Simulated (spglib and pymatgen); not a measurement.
```cif
data_Ba9O24V6
_chemical_formula_sum 'Ba9 V6 O24'
_space_group_name_H-M_alt 'R-3m :H'
_space_group_IT_number 166
_space_group_name_Hall '-R 3 2"'
_cell_length_a 5.81207
_cell_length_b 5.81207
_cell_length_c 21.48686
_cell_angle_alpha 90.000
_cell_angle_beta 90.000
_cell_angle_gamma 120.000
loop_
_atom_site_label
_atom_site_type_symbol
_atom_site_symmetry_multiplicity
_atom_site_Wyckoff_symbol
_atom_site_fract_x
_atom_site_fract_y
_atom_site_fract_z
_atom_site_occupancy
Ba1 Ba 6 c 0.00000 0.00000 0.20514 1
Ba2 Ba 3 a 0.00000 0.00000 0.00000 1
V1 V 6 c 0.00000 0.00000 0.40743 1
O1 O 6 c 0.00000 0.00000 0.32798 1
O2 O 18 h 0.17204 0.34408 0.10118 1
```

Task: Do the factor-group analysis of the Γ-point phonons.

Result: Point group -3m, 13 atoms in the primitive cell, 39 modes. Γ = 5A1g + A2g + 6Eg + A1u + 6A2u + 7Eu. Acoustic: A2u + Eu. IR active: 5A2u + 6Eu. Raman active: 5A1g + 6Eg. Silent: A2g + A1u. (Labels as in phonopy's character tables, standard setting.)

Coordinates from mp-19365 of the Materials Project (computed, not measured). (spglib and pymatgen; tolerance 0.01 Å.)
